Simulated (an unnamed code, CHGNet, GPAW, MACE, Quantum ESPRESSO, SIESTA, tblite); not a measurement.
## RbB5H5 (P2_1/c) (88 atoms) in SIESTA

Aim: run RbB5H5 (P2_1/c) (88 atoms) in SIESTA and see how near its forces come to a plane-wave reference.

Method: the method is named at each step, in SIESTA 5.4.2.

## 1. The structure

The cell holds 88 atoms: 8 Rb, 40 B and 40 H. Cell: a = 7.042 Å, b = 11.369 Å, c = 14.504 Å, α = 90.0°, β = 114.8°, γ = 90.0°. It derives from RbB5H5 (P2_1/c), repeated 1×1×1. RbB5H5, space group P2_1/c, structure from the Crystallography Open Database, 1 x 1 x 1 conventional cells; every coordinate displaced by a Gaussian of 0.02 Å; bonds to H set to neutron lengths (C-H 1.089, N-H 1.015, O-H 0.983, B-H 1.19 Å) where the listed ones are shorter. Then every atom was moved at random, 0.03 Å r.m.s. a Cartesian component (hydrogen 0.6 of that).

The yardstick, on the same geometry:

- method: Kohn-Sham DFT, PBE, PAW, plane waves (unnamed code); cutoff 420 eV, Γ point, fermi-dirac smearing of 0.05 eV; PAW set soft_2
- r.m.s. force component: 2.037 eV/Å
- longest force: 13.65 eV/Å
- pressure: 2.287 GPa
- gap (highest filled to lowest empty level): 3.174 eV
- SCF cycles: 9
- time: 14 s on 4 threads of Arm Neoverse N1, shared host
- CPU time: 52 s

## 2. PBE, DZP, shift 0.01 Ry, mesh 300 Ry

Method: Kohn-Sham DFT, PBE, PseudoDojo 0.4.1 norm-conserving pseudopotentials (converted to PSML), numerical atomic orbitals (DZP), diagonalisation.

The .psml files are PseudoDojo norm-conserving potentials that we converted to this format, checked against plane waves on the same files for H, C, O, Si, Ge and Ca alone.

The input, input.fdf:

```
SystemLabel cell
NumberOfAtoms 88
NumberOfSpecies 3
%block ChemicalSpeciesLabel
  1 37 Rb
  2 5 B
  3 1 H
%endblock ChemicalSpeciesLabel
LatticeConstant 1.0 Ang
%block LatticeVectors
  7.04230 0.00000 0.00000
  0.00000 11.36880 0.00000
  -6.08516 0.00000 13.16563
%endblock LatticeVectors
PAO.BasisSize DZP
PAO.EnergyShift 0.01 Ry
XC.Functional GGA
XC.Authors PBE
MeshCutoff 300 Ry
%block kgrid_Monkhorst_Pack
  1 0 0 0.0
  0 1 0 0.0
  0 0 1 0.0
%endblock kgrid_Monkhorst_Pack
SolutionMethod diagon
OccupationFunction FD
ElectronicTemperature 580 K
SCF.Mixer.Method Pulay
SCF.Mixer.Weight 0.05
SCF.Mixer.History 8
SCF.Mix Hamiltonian
MaxSCFIterations 300
SCF.DM.Tolerance 1e-04
SCF.H.Tolerance 1.0e-3 eV
WriteForces T
Write.HirshfeldPop T
Write.VoronoiPop T
Write.DM F
Write.H F
XML.Write F
AtomicCoordinatesFormat Fractional
%block AtomicCoordinatesAndAtomicSpecies
  0.10220 0.03457 0.32998 1
  0.89833 0.53940 0.16875 1
  0.89461 0.96985 0.66790 1
  0.10908 0.46769 0.82858 1
  0.32123 0.86186 0.05674 1
  0.67651 0.36339 0.44172 1
  0.67658 0.13894 0.94461 1
  0.32387 0.63716 0.55617 1
  0.34423 0.08325 0.61440 2
  0.65887 0.58389 0.88652 2
  0.66451 0.91953 0.39089 2
  0.34349 0.42090 0.11179 2
  0.52363 0.20789 0.71973 2
  0.47345 0.70185 0.77941 2
  0.47985 0.79274 0.27761 2
  0.52708 0.29059 0.22594 2
  0.25502 0.15576 0.68811 2
  0.75730 0.65180 0.81909 2
  0.75601 0.84196 0.31483 2
  0.24403 0.34499 0.18734 2
  0.36710 0.18692 0.51782 2
  0.63325 0.68149 0.97925 2
  0.62905 0.81320 0.48483 2
  0.37335 0.31516 0.01770 2
  0.49905 0.30711 0.61997 2
  0.49548 0.80750 0.87977 2
  0.50574 0.68496 0.38139 2
  0.50071 0.19223 0.11787 2
  0.11708 0.16660 0.52982 2
  0.87172 0.67133 0.96746 2
  0.87783 0.82945 0.46428 2
  0.13195 0.32937 0.03594 2
  0.59607 0.15990 0.63211 2
  0.41651 0.65119 0.87443 2
  0.40553 0.84320 0.37116 2
  0.59466 0.34173 0.12802 2
  0.38903 0.31808 0.68920 2
  0.60650 0.81422 0.81011 2
  0.61007 0.68001 0.31542 2
  0.39513 0.18034 0.19234 2
  0.05807 0.26825 0.60019 2
  0.93599 0.76424 0.89852 2
  0.92165 0.72921 0.39266 2
  0.05735 0.22448 0.09559 2
  0.21252 0.32394 0.53703 2
  0.78131 0.82335 0.95664 2
  0.78502 0.67035 0.46185 2
  0.22196 0.18023 0.04015 2
  0.62590 0.17935 0.80928 3
  0.37678 0.67817 0.69026 3
  0.37855 0.81948 0.18932 3
  0.62880 0.32244 0.30854 3
  0.98080 0.10903 0.46825 3
  0.01447 0.61109 0.03257 3
  0.01228 0.89199 0.52866 3
  0.97581 0.38971 0.96739 3
[... 28 atom lines left out ...]
  0.90450 0.31002 0.59296 3
  0.09897 0.80911 0.90533 3
  0.09635 0.68980 0.40621 3
  0.90860 0.18658 0.09675 3
%endblock AtomicCoordinatesAndAtomicSpecies
```

Command:

```bash
$ OMP_NUM_THREADS=1 mpirun -np 2 siesta < input.fdf > output.txt
```

The log of the run:

```text
Version         : 5.4.2
reinit: System Name:
reinit: System Label: cell
initatom: Reading input for the pseudopotentials and atomic orbitals ----------
Species number:   1 Atomic number:   37 Label: Rb
Species number:   2 Atomic number:    5 Label: B
Species number:   3 Atomic number:    1 Label: H
Ground state valence configuration (from tables):   5s01  5p00  4d00  4f00
Ground state valence configuration (from tables):   2s02  2p01  3d00  4f00
Ground state valence configuration (from tables):   1s01  2p00  3d00  4f00
---- Processing specs for species: Rb
GGA--PBE XC_GGA_X_PBE--XC_GGA_C_PBE pb
Semicore shell(s) with  8 electrons included in the valence for Rb
---- Processing specs for species: B
GGA--PBE XC_GGA_X_PBE--XC_GGA_C_PBE pb
---- Processing specs for species: H
GGA--PBE XC_GGA_X_PBE--XC_GGA_C_PBE pb
Semicore shell(s): 4s 4p
Fallback to non-perturbative polarization scheme for Rb
Please see the manual if this is not desired in principle
B pseudopotential only contains V_ls up to l=1 -- lmxkb reset.
H pseudopotential only contains V_ls up to l=1 -- lmxkb reset.
Using PAO.SplitTailNorm
%block ChemicalSpeciesLabel
    1   37 Rb                      # Species index, atomic number, species label
    2    5 B                       # Species index, atomic number, species label
    3    1 H                       # Species index, atomic number, species label
%endblock ChemicalSpeciesLabel
%block PAO.Basis                 # Define Basis set
Rb                    4                    # Species label, number of l-shells
 n=4   0   1                         # n, l, Nzeta
   3.767
   1.000
 n=5   0   2                         # n, l, Nzeta
  10.297      7.969
   1.000      1.000
 n=4   1   1                         # n, l, Nzeta
   4.520
   1.000
 n=5   1   1                         # n, l, Nzeta
  10.297
   1.000
B                     2                    # Species label, number of l-shells
 n=2   0   2                         # n, l, Nzeta
   5.254      3.670
[...]
n=2   1   2 P   1                   # n, l, Nzeta, Polarization, NzetaPol
[...]
H                     1                    # Species label, number of l-shells
 n=1   0   2 P   1                   # n, l, Nzeta, Polarization, NzetaPol
   5.233      3.529
   1.000      1.000
%endblock PAO.Basis
coor:   Atomic-coordinates input format  =     Fractional
siesta: System type = bulk
initatomlists: Number of atoms, orbitals, and projectors:     88   792   664
siesta: ******************** Simulation parameters ****************************
Total number of electrons:   232.000000
Total ionic charge:   232.000000
 Kpoints in:            1 . Kpoints trimmed:            1
siesta: k-grid: Number of k-points = 1
siesta: k-points from Monkhorst-Pack grid
siesta: k-cutoff (effective) =     3.521 Ang
siesta: k-point supercell and displacements
siesta: k-grid:     1     0     0      0.000
siesta: k-grid:     0     1     0      0.000
siesta: k-grid:     0     0     1      0.000
                     ====================================
                        Single-point calculation
                     ====================================
outcell: Unit cell vectors (Ang):
        7.042300    0.000000    0.000000
        0.000000   11.368800    0.000000
       -6.085160    0.000000   13.165630
outcell: Cell vector modules (Ang)   :    7.042300   11.368800   14.503896
outcell: Cell angles (23,13,12) (deg):     90.0000    114.8064     90.0000
outcell: Cell volume (Ang**3)        :   1054.0733
Gamma-point calculation with interaction between periodic images
Gamma-point calculation with interaction between periodic images
Some features might not work optimally:
e.g. DM initialization from atomic data
Some features might not work optimally:
e.g. DM initialization from atomic data
new_DM -- step:     1
Initializing Density Matrix...
Attempting to read DM from file... Failed...
DM filled with atomic data:
InitMesh: MESH = 72 x 120 x 144 = 1244160
InitMesh: Mesh cutoff (required, used) =   300.000   307.918 Ry
stepf: Fermi-Dirac step function
        iscf     Eharris(eV)        E_KS(eV)     FreeEng(eV)     dDmax    Ef(eV) dHmax(eV)
   scf:    1    -9635.956611    -9696.048175    -9696.048175  1.950001 -6.304586  6.865323
   scf:    2    -9703.227579    -9699.708569    -9699.708569  0.016162 -6.554781  5.991345
   scf:    3    -9717.022096    -9712.471847    -9712.471847  0.124192 -4.536238  1.950456
[...]
scf:   13    -9713.965523    -9713.965515    -9713.965515  0.000224 -4.321337  0.001225
   scf:   14    -9713.965517    -9713.965516    -9713.965516  0.000029 -4.321071  0.000988
SCF Convergence by DM+H criterion
max |DM_out - DM_in|         :     0.0000288813
max |H_out - H_in|      (eV) :     0.0009879267
SCF cycle converged after 14 iterations
Using DM_out to compute the final energy and forces
siesta: E_KS(eV) =            -9713.9655
siesta: E_KS - E_eggbox =     -9713.9655
siesta: Atomic forces (eV/Ang):
     1   -0.787201    1.798615   -0.820142
     2    0.705814    1.571792    0.910669
     3    1.171181   -2.614155    0.895792
[...]
87   -1.003785    0.631842   -1.512951
    88   -1.375341   -0.367901    0.878657
----------------------------------------
   Tot    0.009639   -0.010033    0.017269
----------------------------------------
   Max   13.628337
   Res    2.247665    sqrt( Sum f_i^2 / 3N )
----------------------------------------
   Max   13.628337    constrained
Stress tensor Voigt[x,y,z,yz,xz,xy] (kbar):      -72.18      -49.35      -50.09       -3.10       34.68        2.99
(Free)E + p*V (eV/cell)    -9676.3307
Target enthalpy (eV/cell)    -9713.9655
siesta: Program's energy decomposition (eV):
siesta: Ebs     =     -3179.083137
siesta: Eions   =     13606.205839
siesta: Ena     =      3195.901543
siesta: Ekin    =      4358.150654
siesta: Enl     =      -256.035786
siesta: DEna    =      -177.219695
siesta: DUscf   =        28.808346
siesta: Ex      =     -2966.820798
siesta: Ec      =      -290.543943
siesta: Exc     =     -3257.364740
siesta: Eharris =     -9713.965517
siesta: Etot    =     -9713.965516
siesta: FreeEng =     -9713.965516
siesta: Final energy (eV):
siesta:  Band Struct. =   -3179.083137
siesta:       Kinetic =    4358.150654
siesta:       Hartree =    3040.701809
siesta:         Exch. =   -2966.820798
siesta:         Corr. =    -290.543943
siesta:   Exch.-corr. =   -3257.364740
siesta:  Ion-electron =  -10404.090552
siesta:       Ion-ion =   -3451.362687
siesta:         Total =   -9713.965516
siesta:         Fermi =      -4.321071
siesta: Stress tensor (static) (eV/Ang**3):
siesta:    -0.045052    0.001866    0.021647
siesta:     0.001866   -0.030800   -0.001935
siesta:     0.021647   -0.001935   -0.031261
siesta: Cell volume =       1054.073255 Ang**3
siesta: Pressure (static):
siesta:                Solid            Molecule  Units
siesta:           0.00038887          0.00063827  Ry/Bohr**3
siesta:           0.03570415          0.05860335  eV/Ang**3
siesta:          57.20435959         93.89292244  kBar
    Orbital volume contribution        =          52.823275 eV
    (Free)E + p_basis*V_orbitals       =       -9661.142241 eV
    (Free)Eharris+ p_basis*V_orbitals  =       -9661.142242 eV
Hirshfeld Atomic Populations:
Atom #   charge [q] valence [e]  Species
     1     0.515746    8.484254  Rb
     2     0.506224    8.493776  Rb
     3     0.516678    8.483322  Rb
[...]
9    -0.023008    3.023008  B
    10    -0.023702    3.023702  B
    11    -0.012389    3.012389  B
[...]
49    -0.091373    1.091373  H
    50    -0.095885    1.095885  H
    51    -0.098582    1.098582  H
[...]
--------------------
 Total     0.000006
Voronoi Atomic Populations:
Atom #   charge [q] valence [e]  Species
[...]
7     0.274563    8.725437  Rb
     8     0.270297    8.729703  Rb
[...]
47     0.022889    2.977111  B
    48    -0.007030    3.007030  B
[...]
87    -0.084143    1.084143  H
    88    -0.072977    1.072977  H
--------------------
 Total     0.000006
```

Banners, paths, timers and routine set-up lines are dropped from the logs unmarked, and long logs keep their key lines alone; longer cuts are marked.

Numbers from this run, and their distance from the reference:

```
r.m.s. force component                           : 2.248 eV/Å
r.m.s. difference of force components            : 312.2 meV/Å
longest difference of force vectors              : 1413 meV/Å
force difference over r.m.s. force               : 15.33 %
slope of forces against the reference's          : 1.097
correlation of force components                  : 0.9942
gap (highest filled to lowest empty level) : 3.237 eV
gap difference                                   : 0.0631 eV
pressure                                         : 5.721 GPa
pressure difference                              : 3.433 GPa
```

Length of the force difference by element (eV/Å):

| element | atoms | mean | most |
| --- | --- | --- | --- |
| B | 40 | 0.48 | 1.4 |
| H | 40 | 0.51 | 0.88 |
| Rb | 8 | 0.30 | 0.41 |

Levels nearest the highest filled one (eV from it): -1.63, -1.57, -1.45, -1.37, -0.68, -0.58, -0.57, -0.36, -0.16, -0.15, -0.03, 0.00, 3.24, 3.31, 3.37, 3.43, 3.46, 3.55, 3.61, 3.74, 3.88, 4.34, 4.39, 4.59.

Local excerpt of 9 atoms (numbers count through the whole input) about B39, which bears the longest force; x, y, z are measured from there.

| atom | x | y | z | distance (Å) | Hirshfeld charge (e) | Fx | Fy | Fz (eV/Å) |
| --- | --- | --- | --- | --- | --- | --- | --- | --- |
| B39 | 0.00 | 0.00 | 0.00 | 0.00 | -0.04 | 13.63 | -5.31 | -3.58 |
| H67 | 0.63 | -0.88 | -0.79 | 1.34 | -0.07 | -1.45 | 1.00 | 1.05 |
| B27 | -1.14 | 0.06 | 0.87 | 1.43 | -0.05 | -6.14 | 3.73 | 4.46 |
| B15 | -0.69 | 1.28 | -0.50 | 1.54 | -0.04 | -2.46 | 4.64 | 0.38 |
| B47 | 0.34 | -0.11 | 1.93 | 1.96 | -0.01 | -0.21 | 4.04 | -3.51 |
| B43 | 1.72 | 0.56 | 1.02 | 2.08 | -0.07 | -0.37 | -1.74 | -0.42 |
| B19 | 1.03 | 1.84 | -0.01 | 2.11 | -0.01 | -0.38 | -2.40 | 2.56 |
| H75 | -1.96 | -0.75 | 0.78 | 2.23 | -0.05 | -1.55 | -1.31 | -0.03 |
| H51 | -0.86 | 1.59 | -1.66 | 2.45 | -0.10 | -0.94 | -1.20 | 2.96 |

Forces lie 15 % from the reference's.

## 3. PBE, DZP, shift 0.01 Ry, mesh 100 Ry

Method: Kohn-Sham DFT, PBE, PseudoDojo 0.4.1 norm-conserving pseudopotentials (converted to PSML), numerical atomic orbitals (DZP), diagonalisation.

Edit input.fdf of step 2 so:

```diff
@@ -18,3 +18,3 @@
 XC.Authors PBE
-MeshCutoff 300 Ry
+MeshCutoff 100 Ry
 %block kgrid_Monkhorst_Pack
```

Command:

```bash
$ OMP_NUM_THREADS=1 siesta < input.fdf > output.txt
```

The log of the run:

```text
Version         : 5.4.2
reinit: System Name:
reinit: System Label: cell
initatom: Reading input for the pseudopotentials and atomic orbitals ----------
Species number:   1 Atomic number:   37 Label: Rb
Species number:   2 Atomic number:    5 Label: B
Species number:   3 Atomic number:    1 Label: H
Ground state valence configuration (from tables):   5s01  5p00  4d00  4f00
[... lines left out ...]
SCF Convergence by DM+H criterion
[... lines left out ...]
SCF cycle converged after 14 iterations
[... lines left out ...]
   Max   13.626181
[... lines left out ...]
   Max   13.626181    constrained
Stress tensor Voigt[x,y,z,yz,xz,xy] (kbar):      -72.17      -49.37      -49.92       -3.10       34.72        2.99
[... lines left out ...]
siesta: FreeEng =     -9713.961478
[... lines left out ...]
siesta:         Fermi =      -4.319988
[... lines left out ...]
siesta:          57.15378452         93.81899896  kBar
[... lines left out ...]
    (Free)E + p_basis*V_orbitals       =       -9661.138202 eV
    (Free)Eharris+ p_basis*V_orbitals  =       -9661.138203 eV
Hirshfeld Atomic Populations:
Atom #   charge [q] valence [e]  Species
     1     0.515802    8.484198  Rb
     2     0.506290    8.493710  Rb
     3     0.516766    8.483234  Rb
[...]
9    -0.023078    3.023078  B
    10    -0.023703    3.023703  B
    11    -0.012369    3.012369  B
[...]
49    -0.091463    1.091463  H
    50    -0.095993    1.095993  H
    51    -0.098730    1.098730  H
[...]
--------------------
 Total     0.000025
Voronoi Atomic Populations:
Atom #   charge [q] valence [e]  Species
[...]
7     0.274781    8.725219  Rb
     8     0.270662    8.729338  Rb
[...]
47     0.025803    2.974197  B
    48    -0.008622    3.008622  B
[...]
87    -0.085090    1.085090  H
    88    -0.073720    1.073720  H
--------------------
 Total     0.000018
```

Numbers from this run, and their distance from the reference:

* r.m.s. force component: 2.247 eV/Å
* r.m.s. difference of force components: 312.1 meV/Å
* longest difference of force vectors: 1412 meV/Å
* force difference over r.m.s. force: 15.32 %
* slope of forces against the reference's: 1.097
* correlation of force components: 0.9942
* gap (highest filled to lowest empty level): 3.237 eV
* gap difference: 0.0631 eV
* pressure: 5.715 GPa
* pressure difference: 3.428 GPa
* energy less the same-level run's: 0.0459 meV/atom
* r.m.s. force difference from the same-level run: 6.316 meV/Å

This is a coarse setting, run to see what it loses.

Against the first run (15 %), the force difference from the reference is 15 %: the change moves forces by 6.3 meV/Å r.m.s., so most of the difference comes from elsewhere.

## 4. PBE, SZP, shift 0.01 Ry, mesh 300 Ry

Method: Kohn-Sham DFT, PBE, PseudoDojo 0.4.1 norm-conserving pseudopotentials (converted to PSML), numerical atomic orbitals (SZP), diagonalisation.

Edit input.fdf of step 3 so:

```diff
@@ -14,3 +14,3 @@
 %endblock LatticeVectors
-PAO.BasisSize DZP
+PAO.BasisSize SZP
 PAO.EnergyShift 0.01 Ry
@@ -18,3 +18,3 @@
 XC.Authors PBE
-MeshCutoff 100 Ry
+MeshCutoff 300 Ry
 %block kgrid_Monkhorst_Pack
```

The log of the run:

```text
Version         : 5.4.2
reinit: System Name:
reinit: System Label: cell
initatom: Reading input for the pseudopotentials and atomic orbitals ----------
Species number:   1 Atomic number:   37 Label: Rb
Species number:   2 Atomic number:    5 Label: B
Species number:   3 Atomic number:    1 Label: H
Ground state valence configuration (from tables):   5s01  5p00  4d00  4f00
[... lines left out ...]
SCF Convergence by DM+H criterion
[... lines left out ...]
SCF cycle converged after 14 iterations
[... lines left out ...]
   Max   14.492922
[... lines left out ...]
   Max   14.492922    constrained
Stress tensor Voigt[x,y,z,yz,xz,xy] (kbar):      -92.42      -71.51      -71.52       -2.91       39.73        3.01
[... lines left out ...]
siesta: FreeEng =     -9681.046284
[... lines left out ...]
siesta:         Fermi =      -4.598294
[... lines left out ...]
siesta:          78.48246758        110.71054005  kBar
[... lines left out ...]
    (Free)E + p_basis*V_orbitals       =       -9637.032150 eV
    (Free)Eharris+ p_basis*V_orbitals  =       -9637.032151 eV
Hirshfeld Atomic Populations:
Atom #   charge [q] valence [e]  Species
     1     0.463466    8.536534  Rb
     2     0.455394    8.544606  Rb
     3     0.467105    8.532895  Rb
[...]
9    -0.027725    3.027725  B
    10    -0.026776    3.026776  B
    11    -0.017051    3.017051  B
[...]
49    -0.076853    1.076853  H
    50    -0.081008    1.081008  H
    51    -0.082892    1.082892  H
[...]
--------------------
 Total     0.000001
Voronoi Atomic Populations:
Atom #   charge [q] valence [e]  Species
[...]
7     0.277502    8.722498  Rb
     8     0.274313    8.725687  Rb
[...]
47     0.038608    2.961392  B
    48     0.012564    2.987436  B
[...]
87    -0.097863    1.097863  H
    88    -0.082470    1.082470  H
--------------------
 Total     0.000001
```

Numbers from this run, and their distance from the reference:

```
r.m.s. force component                           : 2.436 eV/Å
r.m.s. difference of force components            : 644.3 meV/Å
longest difference of force vectors              : 2620 meV/Å
force difference over r.m.s. force               : 31.63 %
slope of forces against the reference's          : 1.165
correlation of force components                  : 0.9743
gap (highest filled to lowest empty level) : 3.263 eV
gap difference                                   : 0.0885 eV
pressure                                         : 7.848 GPa
pressure difference                              : 5.561 GPa
```

This is a coarse setting, run to see what it loses.

Against the first run (15 %), the force difference from the reference is 32 %, with 584 basis functions against 792: the smaller basis costs accuracy.

[end of part 1 of 2]

[Also dropped from logs without a mark: logging warnings of Python, and SIESTA's first energy breakdown and zero terms.]

[Logs are printed without paths, hosts, clocks, repeated set-up lines and the standing remarks that a program may print on its own settings, such as how far it seeks lower states.]

[Hosts, paths, dates, database ids (printed as entryN), source tags and the programs' standing remarks are cut or masked in the printed files.]

[In the cut log the line «Semicore shell(s)» belongs to another species than the heading above it.]

[This study's Quantum ESPRESSO runs used version 7.5.]
